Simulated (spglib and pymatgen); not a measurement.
Space group Amm2 (No. 38); a = 3.7760 Å, b = 4.7367 Å, c = 6.6528 Å, α = β = γ = 90.00°

```csv
atom,site,symmetry,x,y,z
Pr,2a,mm2,0.0000,0.0000,0.9916
Rh,2b,mm2,0.5000,0.5000,0.1144
C,4e,m..,0.5000,0.1425,0.3045
```

### Question
Do the factor-group analysis of the Γ-point phonons.

### Answer
Point group mm2, 4 atoms in the primitive cell, 12 modes. Γ = 4A1 + A2 + 3B1 + 4B2. Acoustic: A1 + B1 + B2. IR active: 3A1 + 2B1 + 3B2. Raman active: 3A1 + A2 + 2B1 + 3B2. Silent: none. (Labels as in phonopy's character tables, standard setting.)

Coordinates from mp-999287 of the Materials Project (computed, not measured). (spglib and pymatgen; tolerance 0.01 Å.)
